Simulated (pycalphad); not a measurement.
An equivalent pycalphad script:

```python
from pycalphad import Database, equilibrium, calculate, variables as v
import numpy as np
db = Database('COST507.tdb')
comps = ['AL', 'W', 'VA']
phases = ['AL12W', 'AL2W', 'AL4W', 'AL5W', 'AL77W23', 'AL7W3', 'BCC_A2', 'FCC_A1', 'LIQUID']
eq = equilibrium(db, comps, phases, {v.X('W'): 0.062, v.T: np.arange(1850, 499, -75), v.P: 101325, v.N: 1}, output=['HM', 'SM'])
```

All values are pycalphad results on the COST 507 light-alloy database (1999) (1 atm), not direct measurements. These are 1990s assessments: newer ones move some temperatures and phases. Amounts are mole fractions of atoms. Kinetics are ignored, which matters at the lower temperatures.

Results at three of the temperatures:

```
T = 1550.00 K, P = 101325 Pa, N = 1 mol of atoms
G = -88441 J/mol, H = 47340 J/mol, S = 87.60 J/(mol K)  (SER reference)
chemical potentials (J/mol): Al -87926, W -96238
phase             fraction      x(Al)       x(W)
LIQUID              1.0000     0.9380     0.0620
```

```
T = 1100.00 K, P = 101325 Pa, N = 1 mol of atoms
G = -52773 J/mol, H = 26522 J/mol, S = 72.09 J/(mol K)  (SER reference)
chemical potentials (J/mol): Al -50204, W -91643
phase             fraction      x(Al)       x(W)
LIQUID              0.6336     0.9985     0.0015
AL5W                0.3664     0.8333     0.1667
```

```
T = 500.00 K, P = 101325 Pa, N = 1 mol of atoms
G = -19285 J/mol, H = 1315 J/mol, S = 41.20 J/(mol K)  (SER reference)
chemical potentials (J/mol): Al -15579, W -75360
phase             fraction      x(Al)       x(W)
AL12W               0.8060     0.9231     0.0769
FCC_A1              0.1940     1.0000   8.48e-07
```

Changes of the phase set, refined by bisection:

```json
[
 {"T (K)": "1547.3", "phases above": "LIQUID", "phases below": "AL4W + LIQUID"},
 {"T (K)": "1150 ± 1", "phases above": "AL4W + LIQUID", "phases below": "AL5W + LIQUID"},
 {"T (K)": "969.5", "phases above": "AL5W + LIQUID", "phases below": "AL12W + LIQUID"},
 {"T (K)": "933.6", "phases above": "AL12W + LIQUID", "phases below": "AL12W + FCC_A1"}
]
```

Database names, with the compositions (at.%) that they take in these runs: AL4W: Al 80 W 20; AL5W: Al 83 W 17; AL12W: Al 92 W 8. FCC_A1 is fcc.
